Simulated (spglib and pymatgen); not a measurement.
```yaml
crystal:
  lattice:
    - [6.00002, 0.00000, 0.00000]
    - [0.00000, 11.61535, 0.00000]
    - [0.00000, 0.00000, 3.43663]
  atoms:
    - { symbol: Dy, position: [0.62429, 0.34852, 0.00000] }
    - { symbol: Dy, position: [0.37571, 0.65148, 0.00000] }
    - { symbol: Dy, position: [0.12429, 0.15148, 0.00000] }
    - { symbol: Dy, position: [0.87571, 0.84852, 0.00000] }
    - { symbol: V, position: [0.62715, 0.08291, 0.00000] }
    - { symbol: V, position: [0.37285, 0.91709, 0.00000] }
    - { symbol: V, position: [0.12715, 0.41709, 0.00000] }
    - { symbol: V, position: [0.87285, 0.58291, 0.00000] }
    - { symbol: B, position: [0.78605, 0.18544, 0.50000] }
    - { symbol: B, position: [0.21395, 0.81456, 0.50000] }
    - { symbol: B, position: [0.28605, 0.31456, 0.50000] }
    - { symbol: B, position: [0.71395, 0.68544, 0.50000] }
    - { symbol: B, position: [0.86378, 0.03243, 0.50000] }
    - { symbol: B, position: [0.13622, 0.96757, 0.50000] }
    - { symbol: B, position: [0.36378, 0.46757, 0.50000] }
    - { symbol: B, position: [0.63622, 0.53243, 0.50000] }
    - { symbol: B, position: [0.88534, 0.45256, 0.50000] }
    - { symbol: B, position: [0.11466, 0.54744, 0.50000] }
    - { symbol: B, position: [0.38534, 0.04744, 0.50000] }
    - { symbol: B, position: [0.61466, 0.95256, 0.50000] }
    - { symbol: B, position: [0.97698, 0.30803, 0.50000] }
    - { symbol: B, position: [0.02302, 0.69197, 0.50000] }
    - { symbol: B, position: [0.47698, 0.19197, 0.50000] }
    - { symbol: B, position: [0.52302, 0.80803, 0.50000] }
```

Question: Give it as an XYZ file.

Answer: 
```xyz
24
Lattice="6.0000 0.0000 0.0000 0.0000 11.6153 0.0000 0.0000 0.0000 3.4366" Properties=species:S:1:pos:R:3 pbc="T T T"
Dy     3.7458     4.0482     0.0000
Dy     2.2543     7.5672     0.0000
Dy     0.7457     1.7595     0.0000
Dy     5.2543     9.8559     0.0000
V      3.7629     0.9630     0.0000
V      2.2371    10.6523     0.0000
V      0.7629     4.8446     0.0000
V      5.2371     6.7707     0.0000
B      4.7163     2.1540     1.7183
B      1.2837     9.4614     1.7183
B      1.7163     3.6537     1.7183
B      4.2837     7.9616     1.7183
B      5.1827     0.3767     1.7183
B      0.8173    11.2387     1.7183
B      2.1827     5.4310     1.7183
B      3.8173     6.1844     1.7183
B      5.3121     5.2566     1.7183
B      0.6880     6.3587     1.7183
B      2.3120     0.5510     1.7183
B      3.6880    11.0643     1.7183
B      5.8619     3.5779     1.7183
B      0.1381     8.0375     1.7183
B      2.8619     2.2298     1.7183
B      3.1381     9.3856     1.7183
```

Structure: Materials Project mp-1191899, relaxed with DFT. Analysis: spglib and pymatgen, 0.01 Å.
